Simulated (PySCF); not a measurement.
Gas-phase reaction: 2 CH3Si(OH)3 + 2 C3H6 (cyclic) → Si2C + 5 CH3OH + CH3CHO (ethanal)

Method: PySCF energies plus ideal-gas RRHO corrections (1 bar). † marks an energy on the PBE0/def2-TZVP geometry and frequencies; other levels use their own. MP2 freezes the core. All species are closed-shell singlets. B3LYP is the form with VWN-RPA correlation. CH3Si(OH)3: computed as isolated molecules; such fragments, hydroxides, amides, oligomers or adducts are transient or little studied in the gas. MP2 isn't extrapolated to the basis-set limit.

MP2/def2-TZVPP† gives ΔH°(298 K) = 1440 kJ.

Task: What do B3LYP/def2-TZVP†, PBE/def2-SVP, HF/def2-TZVP† give?

Result: B3LYP/def2-TZVP†: 1297 kJ; PBE/def2-SVP: 1229 kJ; HF/def2-TZVP†: 1359 kJ. For scale, ΔH°(298 K) is 1440 kJ at this level, 1394 kJ at ωB97M-V/def2-TZVP†, and runs from 1202 to 1465 kJ over the 19 levels computed.
